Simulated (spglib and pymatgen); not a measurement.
A powder of SrGd$_{2}$Sc$_{2}$O$_{7}$ is tetragonal.

Simulated powder pattern, Mo Kα, λ = 0.71073 Å (kinematic, ideal powder, no thermal factors, no anomalous dispersion; the 18 strongest lines at most, above 1 %, up to 2θ = 45°):

```
2θ (°)  I/Imax (%)
------  ----------
4.00            22
10.28           17
11.74           28
12.02           15
14.23          100
14.27           70
18.70           30
20.24           44
21.55           11
23.60           11
24.38           17
24.74           15
24.82           46
28.68           14
28.77           15
31.89           15
32.25           14
38.36           12
```

### Question
Assign Miller indices and find the cell.

### Answer
Centring I, a = 4.046 Å, b = 4.046 Å, c = 20.356 Å, α = 90.00°, β = 90.00°, γ = 90.00°. Lines: 4.00° (002), 10.28° (101), 11.74° (103), 12.02° (006), 14.23° (105), 14.27° (110), 18.70° (116), 20.24° (200), 21.55° (118), 23.60° (206), 24.38° (1 0 11), 24.74° (1 1 10), 24.82° (215), 28.68° (2 0 10), 28.77° (220), 31.89° (2 1 11), 32.25° (310), 38.36° (325). The structure behind the pattern has space group I4/mmm (No. 139); the lines alone need not fix it.

The structure is the DFT-relaxed one (GGA, GGA+U or r2SCAN) of Materials Project entry mp-1101990. Analysis: spglib and pymatgen, 0.01 Å.
